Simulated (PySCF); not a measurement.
Gas-phase reaction: InH + 3 HBr = InBr₃ + 4 H

Computed with PySCF and rigid-rotor harmonic-oscillator thermochemistry at 1 bar. † marks an energy on the PBE0/def2-TZVP geometry and frequencies. CCSD(T) freezes the core. Open shells (unrestricted): H (multiplicity 2); the rest are closed-shell singlets. In: scalar-relativistic def2 core potential, no spin-orbit coupling. Br: all electrons, no relativistic terms. InH: computed as isolated molecules; such fragments, hydroxides, amides, oligomers or adducts are transient or little studied in the gas. CCSD(T) isn't extrapolated to the basis-set limit.

CCSD(T)/def2-SVP† gives ΔH°(298 K) = 490 kJ.

### Question
What do ωB97X-V/def2-TZVP†, CCSD(T)/def2-TZVPP†, HF/def2-TZVP† give?

### Answer
ωB97X-V/def2-TZVP†: 490 kJ; CCSD(T)/def2-TZVPP†: 519 kJ; HF/def2-TZVP†: 301 kJ. For scale, ΔH°(298 K) is 490 kJ at this level, 504 kJ at ωB97M-V/def2-TZVP†, and runs from 301 to 695 kJ over the 18 levels computed.
